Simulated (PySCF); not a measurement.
Gas-phase reaction: GaH3 + H2O → GaOH + 4 H

Computed with PySCF and rigid-rotor harmonic-oscillator thermochemistry at 1 bar. † marks an energy on the PBE0/def2-TZVP geometry and frequencies; other levels use their own. 6-31G* has spherical d functions here. Open shells (unrestricted): H (multiplicity 2); the rest are closed-shell singlets. B3LYP is the form with VWN-RPA correlation. Ga: all electrons, no relativistic terms. GaH3, GaOH: computed as isolated molecules; such fragments, hydroxides, amides, oligomers or adducts are transient or little studied in the gas. The harmonic model lacks anharmonicity and excited electronic states, which grow with temperature; levels with a mode under 35 cm⁻¹ are left out.

ΔH° and ΔS° at 298 K: B3LYP/def2-TZVP† 806 kJ, 299 J/K; HF/6-31G* 612 kJ, 299 J/K; M06-2X/def2-TZVP† 787 kJ, 299 J/K.

Q: With the heat capacities included, give log10 K (1 bar) at 500, 600, 800, 1400, 2000 K from B3LYP/def2-TZVP†, HF/6-31G*, M06-2X/def2-TZVP†.

A: 
```
T (K)  B3LYP/def2-TZVP†  HF/6-31G*  M06-2X/def2-TZVP†
-----  ----------------  ---------  -----------------
500               -68.3      -48.1              -66.3
600               -54.1      -37.2              -52.4
800               -36.2      -23.5              -34.9
1400              -12.9       -5.7              -12.2
2000               -3.5        1.6               -3.0
```
